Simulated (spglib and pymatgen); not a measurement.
# NaErCl$_{4}$ in P2/c

Space group P2/c (No. 13); a = 6.3052 Å, b = 7.6011 Å, c = 6.7236 Å, α = γ = 90.00°, β = 92.21°

```csv
atom,site,symmetry,x,y,z
Na,2f,2,0.5000,0.6445,0.2500
Er,2e,2,0.0000,0.1562,0.2500
Cl,4g,1,0.2546,0.3766,0.4064
Cl,4g,1,0.2256,0.1059,0.9329
```

Q: Describe the stacking of atomic layers parallel to (011) and the surface mesh of an ideal cut.

A: Surface mesh 6.305 Å × 10.148 Å, angle 91.5°, area 63.96 Å². The stacking repeats (up to a lateral shift) every 5.034 Å. Layers (atoms within 0.1 Å grouped), per mesh:

```
layer  height (Å)  atoms  formal charge  gap to next (Å)
-----  ----------  -----  -------------  ---------------
1            0.00     Na             +1             0.34
2            0.34     Cl             -1             0.39
3            0.73     Cl             -1             0.34
4            1.06     Na             +1             0.56
5            1.62     Cl             -1             0.55
6            2.18     Cl             -1             0.40
7            2.58     Er             +3             0.32
8            2.90     Cl             -1             0.30
9            3.20     Cl             -1             0.32
10           3.52     Er             +3             0.40
11           3.92     Cl             -1             0.55
12           4.47     Cl             -1             0.56
```

With formal charges Na +1, Er +3, Cl -1: the layers are charged, but a repeat unit that starts at layer 1 has no dipole, Tasker type II (non-polar for that cut).

Coordinates from mp-29083 of the Materials Project (computed, not measured). (spglib and pymatgen; tolerance 0.01 Å.)
